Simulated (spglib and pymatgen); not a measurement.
# EuSi$_{3}$Ir structure problem

An unreduced description of a crystal follows.

```cif
data_EuIrSi3
_chemical_formula_sum 'Eu1 Ir1 Si3'
_space_group_name_H-M_alt 'P 1'
_space_group_IT_number 1
_cell_length_a 5.81849
_cell_length_b 4.25554
_cell_length_c 4.25554
_cell_angle_alpha 90.000
_cell_angle_beta 111.450
_cell_angle_gamma 68.550
loop_
_space_group_symop_operation_xyz
  'x, y, z'
loop_
_atom_site_label
_atom_site_type_symbol
_atom_site_fract_x
_atom_site_fract_y
_atom_site_fract_z
_atom_site_occupancy
Eu1 Eu 0.89810 0.93096 0.77528 1
Ir1 Ir 0.20512 0.27745 0.42879 1
Si1 Si 0.42436 0.16783 0.03841 1
Si2 Si 0.42436 0.66783 0.53841 1
Si3 Si 0.72598 0.51702 0.18922 1
```

### Question
Determine the space group and list the independent atoms.

### Answer
Tetragonal, point group 4mm, Pearson symbol tI10; the primitive cell holds 5 atoms. Sites, in one of the equivalent choices of origin:

Space group I4mm (No. 107); a = 4.2555 Å, b = 4.2555 Å, c = 9.9599 Å, α = 90.00°, β = 90.00°, γ = 90.00°

| atom | site | symmetry | x | y | z |
|---|---|---|---|---|---|
| Eu | 2a | 4mm | 0.0000 | 0.0000 | 0.0009 |
| Si | 2a | 4mm | 0.0000 | 0.0000 | 0.4148 |
| Si | 4b | 2mm. | 0.0000 | 0.5000 | 0.2640 |
| Ir | 2a | 4mm | 0.0000 | 0.0000 | 0.6544 |

Structure: Materials Project mp-1069707, relaxed with DFT. Worked out with spglib and pymatgen to 0.01 Å.
